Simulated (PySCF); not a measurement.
Gas-phase reaction: 2 SnBr2 + 2 F2 → SnBr4 + SnF4

Computed with PySCF and rigid-rotor harmonic-oscillator thermochemistry at 1 bar. † marks an energy on the PBE0/def2-TZVP geometry and frequencies. MP2 and CCSD(T) freeze the core. All species are closed-shell singlets. Sn: scalar-relativistic def2 core potential, no spin-orbit coupling. Br: all electrons, no relativistic terms. MP2 isn't extrapolated to the basis-set limit. CCSD(T) isn't extrapolated to the basis-set limit.

ωB97M-V/def2-TZVP† gives ΔH°(298 K) = -1146 kJ.

What do ωB97X-V/def2-TZVP†, CCSD(T)/def2-SVP†, MP2/def2-TZVPP† give?

ωB97X-V/def2-TZVP†: -1167 kJ; CCSD(T)/def2-SVP†: -1101 kJ; MP2/def2-TZVPP†: -1206 kJ. For scale, ΔH°(298 K) is -1146 kJ at this level, -1167 kJ at ωB97X-V/def2-TZVP†, and runs from -1225 to -520 kJ over the 17 levels computed.
